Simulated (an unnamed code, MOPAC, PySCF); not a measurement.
Molecule: AlCl₂, net charge 1, singlet state. SMILES of the parent species: [Cl][Al][Cl]
Geometry: optimised at B3LYP-D3(BJ)/def2-TZVP (unnamed code).

Unscaled harmonic wavenumbers (cm⁻¹) in rising order, each level at the stationary point that it reaches from this structure (no distance between atoms moves by over 0.3 Å); the order of modes can differ between levels, and a negative number is imaginary. B3LYP-D3(BJ)/def2-TZVP (PySCF, at the structure above): 134, 134, 420, 794.

PM7 (MOPAC): 179, 179, 573, 994. Zero-point energy 2.8 against 2.1 kcal/mol; where all levels lie over 400 cm⁻¹, the wavenumbers are on average 1.309 times those of B3LYP-D3(BJ)/def2-TZVP.

HF/6-31G* (unnamed code): 138, 138, 441, 829. Zero-point energy 2.2 against 2.1 kcal/mol; where all levels lie over 400 cm⁻¹, the wavenumbers are on average 1.047 times those of B3LYP-D3(BJ)/def2-TZVP.

B3LYP/6-31G* (unnamed code): 126, 126, 415, 789. Zero-point energy 2.1 against 2.1 kcal/mol; where all levels lie over 400 cm⁻¹, the wavenumbers are on average 0.991 times those of B3LYP-D3(BJ)/def2-TZVP.
